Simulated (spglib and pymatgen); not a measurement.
# Rb₂NaScF₆: one structure

An unreduced description of a crystal follows.

```cif
data_F6NaRb2Sc
_chemical_formula_sum 'F6 Na1 Rb2 Sc1'
_space_group_name_H-M_alt 'P 1'
_space_group_IT_number 1
_cell_length_a 8.74906
_cell_length_b 6.18652
_cell_length_c 6.18652
_cell_angle_alpha 60.000
_cell_angle_beta 90.000
_cell_angle_gamma 45.000
loop_
_space_group_symop_operation_xyz
  'x, y, z'
loop_
_atom_site_label
_atom_site_type_symbol
_atom_site_fract_x
_atom_site_fract_y
_atom_site_fract_z
_atom_site_occupancy
F1 F 0.28540 0.10848 0.43696 1
F2 F 0.28540 0.64202 0.43696 1
F3 F 0.75186 0.17556 0.90342 1
F4 F 0.28540 0.10848 0.97050 1
F5 F 0.75186 0.17556 0.43696 1
F6 F 0.75186 0.64202 0.43696 1
Na1 Na 0.01863 0.64202 0.43696 1
Rb1 Rb 0.76863 0.64202 0.93696 1
Rb2 Rb 0.26863 0.64202 0.93696 1
Sc1 Sc 0.51863 0.64202 0.43696 1
```

### Question
Find the space group, the conventional cell and the occupied Wyckoff positions.

### Answer
Cubic, point group m-3m, Pearson symbol cF40; the primitive cell holds 10 atoms. Sites, in one of the equivalent choices of origin:

Space group Fm-3m (No. 225); a = b = c = 8.7491 Å, α = β = γ = 90.00°

```tsv
atom	site	symmetry	x	y	z
Rb	8c	-43m	0.2500	0.2500	0.2500
Na	4b	m-3m	0.5000	0.5000	0.5000
Sc	4a	m-3m	0.0000	0.0000	0.0000
F	24e	4m.m	0.0000	0.0000	0.2332
```

The structure is the DFT-relaxed one (GGA, GGA+U or r2SCAN) of Materials Project entry mp-1113669. By spglib and pymatgen, symprec 0.01 Å.
